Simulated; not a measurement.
# Does the electron-affinity rule predict the gap of a two-layer stack? 7 stacks

Anderson's rule lines up two layers by their vacuum levels, so the stack's gap would be the smaller ionisation energy less the larger affinity. How near is that to a calculation of the stack itself?

**Method.** Plane waves with PAW datasets (the program's set soft_2), PBE with a dispersion term. Cell and atoms of each layer and stack are relaxed; single points with 18 Å of vacuum and a dipole correction give bands and vacuum levels. For the rule, the free layers' edges are taken on the faces that meet. The two layers of a stack share one relaxed lattice constant. IE and EA are the depths of the valence and conduction edges under the vacuum level. Type I has both edges on one layer, type II on different layers, and type III an overlap.

The runs side by side:

| lower layer | upper layer | IE, EA lower (eV) | IE, EA upper (eV) | type by the rule | gap by the rule (eV) | gap of the stack (eV) | strain lower, upper (%) |
| --- | --- | --- | --- | --- | --- | --- | --- |
| 2H-HfBr2 | 2H-MoTe2 | 3.39, 2.58 | 4.83, 3.64 | III | none | 0.11 | +0.6, −0.6 |
| In2Se2 | antimonene | 5.99, 4.36 | 4.69, 3.53 | II | 0.33 | 0.76 | +1.3, +0.3 |
| 1T-PtS2 | 1T-PtSSe | 6.36, 4.54 | 5.60, 4.05 | II | 1.06 | 0.91 | +1.3, −0.9 |
| 2H-MoTe2 | arsenene | 4.83, 3.64 | 5.26, 3.73 | II | 1.10 | 0.88 | +0.9, −1.0 |
| 2H-WSe2 | Zr2CO2 MXene | 5.06, 3.40 | 5.38, 4.43 | II | 0.63 | 0.91 | +0.2, +0.1 |
| Al2O2 | honeycomb AsN | 4.94, 3.67 | 7.60, 5.58 | III | none | none | +0.1, +0.1 |
| 1T-PtSTe | Al2Se2 | 6.26, 5.40 | 5.86, 3.82 | II | 0.46 | 0.43 | −0.5, +0.3 |

What this shows: For the 5 stacks with a gap both by the rule and in the calculation, it misses by 0.22 eV on average; the stack's gap is the smaller in 3 of them, and 2 lie within 0.2 eV. Among these the largest miss is In2Se2 under antimonene, +0.43 eV (stack less rule), where the layers are strained by +1.3 and +0.3 %. Where the rule has the bands overlap (2 of 7), the calculation still finds a gap in 1, of up to 0.11 eV. Worked for the first row: the smaller ionisation energy, 3.39 eV, less the larger affinity, 3.64 eV, gives −0.25 eV, an overlap. The rule leaves out strain, the dipole that forms at the contact and the mixing of the layers' orbitals.

**Limits.** PBE gaps usually lie under quasiparticle gaps, and spin-orbit coupling and excitons are left out. The layers are built from prototypes, and no phonons were run to test their stability; OH-capped layers and open-shell layers run without spin are not listed. In the rows with elements from Sb on, spin-orbit coupling can change gaps by tenths of an eV. The terminations sit over the metal atoms of the far layer; the site over carbon or nitrogen, which some of these compounds prefer, was not run. Janus layers lie with the first anion of their name on top; for α-M2X3 layers the polarisation points as built, and turning it over would change the edges. One stacking was run for each pair, and types within a tenth of an eV of a border are uncertain. The table is a selection: not every member that was run is listed.

Wall times in the study that this comes from, which may hold more runs than are used here, on shared hosts:

| run | level | formula | atoms | k-mesh | cutoff | hardware | runs | wall time |
| --- | --- | --- | --- | --- | --- | --- | --- | --- |
| cell relaxation | PBE-D3(BJ) | HfTe2MoBr2; InSbSe | 6 | 12×12×1 | 420 eV | 4 threads of Intel Xeon at 2.50GHz (Skylake/Cascade Lake) | 2 | 4.9 to 6.4 min each |
| SCF, bands and DOS | PBE-D3(BJ) | HfTe2MoBr2; InSbSe | 6 | 12×12×1 to 18×18×1 | 420 eV | 4 threads of Intel Xeon at 2.50GHz (Skylake/Cascade Lake) | 2 | 53 to 65 s each |
| SCF and bands | PBE-D3(BJ) | HfTe2MoBr2; InSbSe | 6 | 12×12×1 to 18×18×1 | 420 eV | 4 threads of Intel Xeon at 2.50GHz (Skylake/Cascade Lake) | 12 | 49 to 68 s each |
| cell relaxation | PBE-D3(BJ) | HfBr2; PtS2; TePtS | 3 | 12×12×1 | 420 eV | 2 threads of Arm Neoverse V2 | 3 | 24 to 63 s each |
| SCF, bands and DOS | PBE-D3(BJ) | HfBr2; PtS2; TePtS | 3 | 12×12×1 to 18×18×1 | 420 eV | 2 threads of Arm Neoverse V2 | 4 | 9.4 to 27 s each |
| SCF and bands | PBE-D3(BJ) | HfBr2; PtS2; TePtS | 3 | 12×12×1 to 18×18×1 | 420 eV | 2 threads of Arm Neoverse V2 | 8 | 9.9 to 18 s each |
| cell relaxation | PBE-D4 | Te2Mo | 3 | 12×12×1 | 420 eV | 2 threads of Arm Neoverse N1 | 1 | 96 s |
| SCF, bands and DOS | PBE-D4 | Te2Mo | 3 | 18×18×1 | 420 eV | 2 threads of Arm Neoverse N1 | 2 | 50 to 56 s each |
| SCF and bands | PBE-D4 | Te2Mo | 3 | 18×18×1 | 420 eV | 2 threads of Arm Neoverse N1 | 4 | 38 to 41 s each |
| cell relaxation | PBE-D3(BJ) | InSe; WSe2 | 3 to 4 | 12×12×1 | 420 eV | 2 threads of Arm Neoverse V1 | 2 | 46 s to 2.4 min each |
| SCF, bands and DOS | PBE-D3(BJ) | InSe; WSe2 | 3 to 4 | 12×12×1 to 18×18×1 | 420 eV | 2 threads of Arm Neoverse V1 | 2 | 18 to 26 s each |
| SCF and bands | PBE-D3(BJ) | InSe; WSe2 | 3 to 4 | 12×12×1 to 18×18×1 | 420 eV | 2 threads of Arm Neoverse V1 | 4 | 18 to 30 s each |
| cell relaxation | PBE-D3(BJ) | Sb; Pt2SeS3 | 2 to 6 | 12×12×1 | 420 eV | 2 threads of Intel Xeon at 2.70GHz | 2 | 48 s to 5 min each |
| SCF, bands and DOS | PBE-D3(BJ) | Sb; Pt2SeS3 | 2 to 6 | 12×12×1 to 18×18×1 | 420 eV | 2 threads of Intel Xeon at 2.70GHz | 2 | 15 to 56 s each |
| SCF and bands | PBE-D3(BJ) | Sb; Pt2SeS3 | 2 to 6 | 12×12×1 to 18×18×1 | 420 eV | 2 threads of Intel Xeon at 2.70GHz | 4 | 13 to 56 s each |
| cell relaxation | PBE-D3(BJ) | PtSeS; As; Zr2CO2 | 2 to 5 | 12×12×1 | 420 eV | 2 threads of Intel Xeon 6975P-C (Granite Rapids) | 3 | 12 to 31 s each |
| SCF, bands and DOS | PBE-D3(BJ) | PtSeS; As; Zr2CO2 | 2 to 5 | 18×18×1 | 420 eV | 2 threads of Intel Xeon 6975P-C (Granite Rapids) | 3 | 6.2 to 9.8 s each |
| SCF and bands | PBE-D3(BJ) | PtSeS; As; Zr2CO2 | 2 to 5 | 18×18×1 | 420 eV | 2 threads of Intel Xeon 6975P-C (Granite Rapids) | 6 | 6.1 to 10 s each |
| cell relaxation | PBE-D3(BJ) | Te2MoAs2; Al2TePtSe2S | 5 to 7 | 12×12×1 | 420 eV | 4 threads of Arm Neoverse V2 | 2 | 95 s to 2.2 min each |
| SCF, bands and DOS | PBE-D3(BJ) | Te2MoAs2; Al2TePtSe2S | 5 to 7 | 12×12×1 to 18×18×1 | 420 eV | 4 threads of Arm Neoverse V2 | 4 | 33 to 36 s each |
| SCF and bands | PBE-D3(BJ) | Te2MoAs2; Al2TePtSe2S | 5 to 7 | 12×12×1 to 18×18×1 | 420 eV | 4 threads of Arm Neoverse V2 | 7 | 18 to 27 s each |
| relaxation of atoms | PBE-D3(BJ) | Te2MoAs2 | 5 | 12×12×1 | 420 eV | 4 threads of Arm Neoverse V2 | 2 | 19 to 29 s each |
| SCF | LDA | Te2MoAs2 | 5 | 6×6×1 | 420 eV | 4 threads of Arm Neoverse V2 | 2 | 3.6 to 3.8 s each |
| SCF | PBE | Te2MoAs2 | 5 | 6×6×1 | 420 eV | 4 threads of Arm Neoverse V2 | 2 | 3.7 to 3.8 s each |
| SCF | r2SCAN | Te2MoAs2 | 5 | 6×6×1 | 500 eV | 4 threads of Arm Neoverse V2 | 2 | 8 to 8.6 s each |
| SCF | HSE06 | Te2MoAs2 | 5 | 6×6×1 | 420 eV | 4 threads of Arm Neoverse V2 | 2 | 52 s each |
| cell relaxation | PBE-D4 | Zr2WCSe2O2 | 8 | 12×12×1 | 420 eV | 4 threads of Arm Neoverse V1 | 1 | 3 min |
| SCF, bands and DOS | PBE-D4 | Zr2WCSe2O2 | 8 | 18×18×1 | 420 eV | 4 threads of Arm Neoverse V1 | 2 | 49 to 59 s each |
| SCF and bands | PBE-D4 | Zr2WCSe2O2 | 8 | 18×18×1 | 420 eV | 4 threads of Arm Neoverse V1 | 4 | 38 to 41 s each |
| SCF and bands | PBE, spin-orbit | Zr2WCSe2O2; Al2AsNO2 | 6 to 8 | 12×12×1 | 420 eV | 4 threads of Arm Neoverse V1 | 4 | 33 s to 2.8 min each |
| cell relaxation | PBE-D3(BJ) | Al2AsNO2 | 6 | 12×12×1 | 420 eV | 4 threads of Arm Neoverse V1 | 1 | 53 s |
| SCF, bands and DOS | PBE-D3(BJ) | Al2AsNO2 | 6 | 18×18×1 | 420 eV | 4 threads of Arm Neoverse V1 | 2 | 26 to 30 s each |
| SCF and bands | PBE-D3(BJ) | Al2AsNO2 | 6 | 18×18×1 | 420 eV | 4 threads of Arm Neoverse V1 | 4 | 12 to 13 s each |
| relaxation of atoms | PBE-D3(BJ) | Al2AsNO2 | 6 | 12×12×1 | 420 eV | 4 threads of Arm Neoverse V1 | 2 | 13 s each |
| cell relaxation | PBE-D3(BJ) | AlO | 4 | 12×12×1 | 420 eV | 2 threads of Intel Xeon at 2.50GHz (Skylake/Cascade Lake) | 1 | 61 s |
| SCF, bands and DOS | PBE-D3(BJ) | AlO | 4 | 18×18×1 | 420 eV | 2 threads of Intel Xeon at 2.50GHz (Skylake/Cascade Lake) | 1 | 22 s |
| SCF and bands | PBE-D3(BJ) | AlO | 4 | 18×18×1 | 420 eV | 2 threads of Intel Xeon at 2.50GHz (Skylake/Cascade Lake) | 2 | 23 to 25 s each |
| cell relaxation | PBE-D3(BJ) | AsN | 2 | 12×12×1 | 420 eV | 2 threads of AMD EPYC 9R45 (Zen 5) | 1 | 7 s |
| SCF, bands and DOS | PBE-D3(BJ) | AsN | 2 | 18×18×1 | 420 eV | 2 threads of AMD EPYC 9R45 (Zen 5) | 1 | 2.4 s |
| SCF and bands | PBE-D3(BJ) | AsN | 2 | 18×18×1 | 420 eV | 2 threads of AMD EPYC 9R45 (Zen 5) | 2 | 2.7 to 2.9 s each |
| SCF and bands | PBE, spin-orbit | Al2TePtSe2S | 7 | 12×12×1 | 420 eV | 4 threads of Arm Neoverse V2 | 2 | 1.9 to 2.5 min each |
| cell relaxation | PBE-D3(BJ) | AlSe | 4 | 12×12×1 | 420 eV | 2 threads of Intel Xeon Platinum 8559C (Emerald Rapids) | 1 | 35 s |
| SCF, bands and DOS | PBE-D3(BJ) | AlSe | 4 | 12×12×1 | 420 eV | 2 threads of Intel Xeon Platinum 8559C (Emerald Rapids) | 1 | 6.5 s |
| SCF and bands | PBE-D3(BJ) | AlSe | 4 | 12×12×1 | 420 eV | 2 threads of Intel Xeon Platinum 8559C (Emerald Rapids) | 2 | 7 s each |
